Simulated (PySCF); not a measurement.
Gas-phase reaction: 2 BCl₂ + 2 H₂ → 2 BH₂Cl + Cl₂

Computed with PySCF and rigid-rotor harmonic-oscillator thermochemistry at 1 bar. † marks an energy on the PBE0/def2-TZVP geometry and frequencies. Open shells (unrestricted): BCl₂ (multiplicity 2); the rest are closed-shell singlets. BH₂Cl: computed as isolated molecules; such fragments, hydroxides, amides, oligomers or adducts are transient or little studied in the gas.

PBE0/def2-QZVP† gives ΔH°(298 K) = -85 kJ.

What do r2SCAN/def2-TZVP†, ωB97X-V/def2-TZVP†, ωB97M-V/def2-TZVP† give?

r2SCAN/def2-TZVP†: -43 kJ; ωB97X-V/def2-TZVP†: -111 kJ; ωB97M-V/def2-TZVP†: -113 kJ. For scale, ΔH°(298 K) is -85 kJ at this level, -113 kJ at ωB97M-V/def2-TZVP†, and runs from -359 to -41 kJ over the 20 levels computed.
